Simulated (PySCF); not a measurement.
Gas-phase reaction: WO3 + 3 Cl2 → WOCl4 + 2 ClO

Energies from PySCF (xtb for GFN2), thermal terms from the rigid-rotor harmonic-oscillator model, ideal gas at 1 bar. † marks an energy on the PBE0/def2-TZVP geometry and frequencies; other levels use their own. Open shells (unrestricted): ClO (multiplicity 2, electronic degeneracy 4); the rest are closed-shell singlets. GFN2 has no spin-polarisation term. Spin-orbit splitting is ignored; it lowers the true energy and changes the entropy of ClO. B3LYP is the form with VWN-RPA correlation. W: scalar-relativistic def2 core potential, no spin-orbit coupling. The harmonic model lacks anharmonicity and excited electronic states, which grow with temperature; levels with a mode under 35 cm⁻¹ are left out. Soft modes under 120 cm⁻¹ make the harmonic entropy rough for WOCl4.

```json
[
 {"level": "B3LYP/def2-TZVP†", "ΔE electronic, kJ": "-98", "ΔH°(298 K), kJ": "-97", "ΔS°(298 K), J/K": "-115", "ΔG°(1600 K), kJ": "66"},
 {"level": "BLYP/def2-TZVP†", "ΔE electronic, kJ": "-73", "ΔH°(298 K), kJ": "-72", "ΔS°(298 K), J/K": "-115", "ΔG°(1600 K), kJ": "91"},
 {"level": "GFN2-xTB", "ΔE electronic, kJ": "-169", "ΔH°(298 K), kJ": "-164", "ΔS°(298 K), J/K": "-118", "ΔG°(1600 K), kJ": "10"},
 {"level": "M06-2X/def2-TZVP†", "ΔE electronic, kJ": "-99", "ΔH°(298 K), kJ": "-98", "ΔS°(298 K), J/K": "-115", "ΔG°(1600 K), kJ": "65"},
 {"level": "PBE/def2-TZVP†", "ΔE electronic, kJ": "-101", "ΔH°(298 K), kJ": "-99", "ΔS°(298 K), J/K": "-115", "ΔG°(1600 K), kJ": "63"},
 {"level": "PBE0/def2-QZVP†", "ΔE electronic, kJ": "-124", "ΔH°(298 K), kJ": "-123", "ΔS°(298 K), J/K": "-115", "ΔG°(1600 K), kJ": "39"},
 {"level": "PBE0/def2-TZVP", "ΔE electronic, kJ": "-129", "ΔH°(298 K), kJ": "-128", "ΔS°(298 K), J/K": "-115", "ΔG°(1600 K), kJ": "34"},
 {"level": "r2SCAN/def2-TZVP†", "ΔE electronic, kJ": "-159", "ΔH°(298 K), kJ": "-158", "ΔS°(298 K), J/K": "-115", "ΔG°(1600 K), kJ": "5"},
 {"level": "LDA/def2-TZVP†", "ΔE electronic, kJ": "-124", "ΔH°(298 K), kJ": "-122", "ΔS°(298 K), J/K": "-115", "ΔG°(1600 K), kJ": "40"},
 {"level": "ωB97M-V/def2-TZVP†", "ΔE electronic, kJ": "-117", "ΔH°(298 K), kJ": "-116", "ΔS°(298 K), J/K": "-115", "ΔG°(1600 K), kJ": "47"},
 {"level": "ωB97X-V/def2-TZVP†", "ΔE electronic, kJ": "-127", "ΔH°(298 K), kJ": "-126", "ΔS°(298 K), J/K": "-115", "ΔG°(1600 K), kJ": "36"}
]
```
ΔH° is lowest at GFN2-xTB and highest at BLYP/def2-TZVP†. No reference value is set beside these.
